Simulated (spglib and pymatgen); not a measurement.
**Y2In8Co: one structure**

```
Y2In8Co
1.0
    4.67066     0.00000     0.00000
    0.00000     4.67066     0.00000
    0.00000     0.00000    11.95368
Y In Co
2 8 1
Direct
  0.00000   0.00000   0.69385
  0.00000   0.00000   0.30615
  0.50000   0.00000   0.88040
  0.50000   0.00000   0.11960
  0.00000   0.50000   0.88040
  0.00000   0.50000   0.11960
  0.50000   0.00000   0.50000
  0.00000   0.50000   0.50000
  0.50000   0.50000   0.69776
  0.50000   0.50000   0.30224
  0.00000   0.00000   0.00000
```

Q: Give the reciprocal lattice vectors (with 2π) and the volume of the Brillouin zone.

A: rows in 1/Å:
```
1.3452  0.0000  0.0000
0.0000  1.3452  0.0000
0.0000  0.0000  0.5256
```

Zone volume 0.9512 Å⁻³.

Q: Reduce the Γ-centred 5×5×2 Monkhorst–Pack mesh by symmetry and time reversal: how many points are left?

A: 12 of 50.

The structure is the DFT-relaxed one (GGA, GGA+U or r2SCAN) of Materials Project entry mp-1101092. Worked out with spglib and pymatgen to 0.01 Å.
